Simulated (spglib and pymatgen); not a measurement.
Space group C2/m (No. 12); a = 10.643 Å, b = 4.622 Å, c = 7.589 Å, α = γ = 90.00°, β = 133.02°

```csv
atom,site,symmetry,x,y,z
Eu,4i,m,0.0463,0.5000,0.3081
Ga,4i,m,0.1590,0.0000,0.1007
Au,4i,m,0.1800,0.0000,0.7334
```

Problem. Generate every atomic position in the conventional cell.

Solution. 12 atoms, in fractional coordinates:

```json
[
 {"atom": "Eu", "x": "0.0463", "y": "0.5000", "z": "0.3081"},
 {"atom": "Eu", "x": "0.4537", "y": "0.0000", "z": "0.6919"},
 {"atom": "Eu", "x": "0.5463", "y": "0.0000", "z": "0.3081"},
 {"atom": "Eu", "x": "0.9537", "y": "0.5000", "z": "0.6919"},
 {"atom": "Ga", "x": "0.1590", "y": "0.0000", "z": "0.1007"},
 {"atom": "Ga", "x": "0.3410", "y": "0.5000", "z": "0.8993"},
 {"atom": "Ga", "x": "0.6590", "y": "0.5000", "z": "0.1007"},
 {"atom": "Ga", "x": "0.8410", "y": "0.0000", "z": "0.8993"},
 {"atom": "Au", "x": "0.1800", "y": "0.0000", "z": "0.7334"},
 {"atom": "Au", "x": "0.3200", "y": "0.5000", "z": "0.2666"},
 {"atom": "Au", "x": "0.6800", "y": "0.5000", "z": "0.7334"},
 {"atom": "Au", "x": "0.8200", "y": "0.0000", "z": "0.2666"}
]
```

Structure: Materials Project mp-1225205, relaxed with DFT. (spglib and pymatgen; tolerance 0.01 Å.)
